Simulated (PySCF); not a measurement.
Gas-phase reaction: CH3SiH2 + C3H6 (cyclic) ⇌ H2CSiH2 + C3H7 (n-propyl)

Method: PySCF energies plus ideal-gas RRHO corrections (1 bar). † marks an energy on the PBE0/def2-TZVP geometry and frequencies; other levels use their own. 6-31G* has spherical d functions here. Open shells (unrestricted): CH3SiH2 (multiplicity 2), C3H7 (n-propyl) (multiplicity 2); the rest are closed-shell singlets. No R ln 2 is added for the mirror-image form of C3H7 (n-propyl). CH3SiH2, H2CSiH2: computed as isolated molecules; such fragments, hydroxides, amides, oligomers or adducts are transient or little studied in the gas. The harmonic model lacks anharmonicity and excited electronic states, which grow with temperature; levels with a mode under 35 cm⁻¹ are left out. Internal rotation in CH3SiH2, C3H7 (n-propyl) is treated as a harmonic vibration of one conformer, which makes the entropy rough.

```json
[
 {"level": "BLYP/def2-TZVP†", "ΔE electronic, kJ": "89", "ΔH°(298 K), kJ": "81", "ΔS°(298 K), J/K": "28", "ΔG°(1000 K), kJ": "47"},
 {"level": "HF/6-31G*", "ΔE electronic, kJ": "109", "ΔH°(298 K), kJ": "100", "ΔS°(298 K), J/K": "24", "ΔG°(1000 K), kJ": "70"},
 {"level": "M06-2X/def2-TZVP†", "ΔE electronic, kJ": "132", "ΔH°(298 K), kJ": "123", "ΔS°(298 K), J/K": "28", "ΔG°(1000 K), kJ": "90"},
 {"level": "r2SCAN/def2-TZVP†", "ΔE electronic, kJ": "108", "ΔH°(298 K), kJ": "100", "ΔS°(298 K), J/K": "28", "ΔG°(1000 K), kJ": "66"},
 {"level": "LDA/def2-TZVP†", "ΔE electronic, kJ": "133", "ΔH°(298 K), kJ": "124", "ΔS°(298 K), J/K": "28", "ΔG°(1000 K), kJ": "90"},
 {"level": "ωB97M-V/def2-TZVP†", "ΔE electronic, kJ": "112", "ΔH°(298 K), kJ": "103", "ΔS°(298 K), J/K": "28", "ΔG°(1000 K), kJ": "69"},
 {"level": "ωB97X-V/def2-TZVP†", "ΔE electronic, kJ": "123", "ΔH°(298 K), kJ": "115", "ΔS°(298 K), J/K": "28", "ΔG°(1000 K), kJ": "81"}
]
```
ΔH° is lowest at BLYP/def2-TZVP† and highest at LDA/def2-TZVP†. No reference value is set beside these.
